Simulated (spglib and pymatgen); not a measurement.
Space group Pnnm (No. 58); a = 13.9527 Å, b = 16.7844 Å, c = 3.9385 Å, α = β = γ = 90.00°

```json
[
 {"atom": "Tb", "site": "4g", "symmetry": "..m", "x": "0.3196", "y": "0.1481", "z": "0.0000"},
 {"atom": "Tb", "site": "4g", "symmetry": "..m", "x": "0.0512", "y": "0.2222", "z": "0.5000"},
 {"atom": "Tb", "site": "4g", "symmetry": "..m", "x": "0.7571", "y": "0.0968", "z": "0.0000"},
 {"atom": "Cr", "site": "2c", "symmetry": "..2/m", "x": "0.0000", "y": "0.5000", "z": "0.0000"},
 {"atom": "Cr", "site": "2a", "symmetry": "..2/m", "x": "0.0000", "y": "0.0000", "z": "0.0000"},
 {"atom": "Se", "site": "4g", "symmetry": "..m", "x": "0.1028", "y": "0.7543", "z": "0.0000"},
 {"atom": "Se", "site": "4g", "symmetry": "..m", "x": "0.1207", "y": "0.1091", "z": "0.0000"},
 {"atom": "Se", "site": "4g", "symmetry": "..m", "x": "0.1904", "y": "0.2902", "z": "0.0000"},
 {"atom": "Se", "site": "4g", "symmetry": "..m", "x": "0.1807", "y": "0.5206", "z": "0.0000"},
 {"atom": "Se", "site": "4g", "symmetry": "..m", "x": "0.4180", "y": "0.4235", "z": "0.0000"},
 {"atom": "Se", "site": "4g", "symmetry": "..m", "x": "0.5228", "y": "0.0979", "z": "0.0000"}
]
```

### Question
Generate every atomic position in the conventional cell.

### Answer
40 atoms, in fractional coordinates:

```csv
atom,x,y,z
Tb,0.1804,0.6481,0.5000
Tb,0.3196,0.1481,0.0000
Tb,0.6804,0.8519,0.0000
Tb,0.8196,0.3519,0.5000
Tb,0.0512,0.2222,0.5000
Tb,0.4488,0.7222,0.0000
Tb,0.5512,0.2778,0.0000
Tb,0.9488,0.7778,0.5000
Tb,0.2429,0.9032,0.0000
Tb,0.2571,0.4032,0.5000
Tb,0.7429,0.5968,0.5000
Tb,0.7571,0.0968,0.0000
Cr,0.0000,0.5000,0.0000
Cr,0.5000,0.0000,0.5000
Cr,0.0000,0.0000,0.0000
Cr,0.5000,0.5000,0.5000
Se,0.1028,0.7543,0.0000
Se,0.3972,0.2543,0.5000
Se,0.6028,0.7457,0.5000
Se,0.8972,0.2457,0.0000
Se,0.1207,0.1091,0.0000
Se,0.3793,0.6091,0.5000
Se,0.6207,0.3909,0.5000
Se,0.8793,0.8909,0.0000
Se,0.1904,0.2902,0.0000
Se,0.3096,0.7902,0.5000
Se,0.6904,0.2098,0.5000
Se,0.8096,0.7098,0.0000
Se,0.1807,0.5206,0.0000
Se,0.3193,0.0206,0.5000
Se,0.6807,0.9794,0.5000
Se,0.8193,0.4794,0.0000
Se,0.0820,0.9235,0.5000
Se,0.4180,0.4235,0.0000
Se,0.5820,0.5765,0.0000
Se,0.9180,0.0765,0.5000
Se,0.0228,0.4021,0.5000
Se,0.4772,0.9021,0.0000
Se,0.5228,0.0979,0.0000
Se,0.9772,0.5979,0.5000
```

Structure: Materials Project mp-505638, relaxed with DFT. (spglib and pymatgen; tolerance 0.01 Å.)
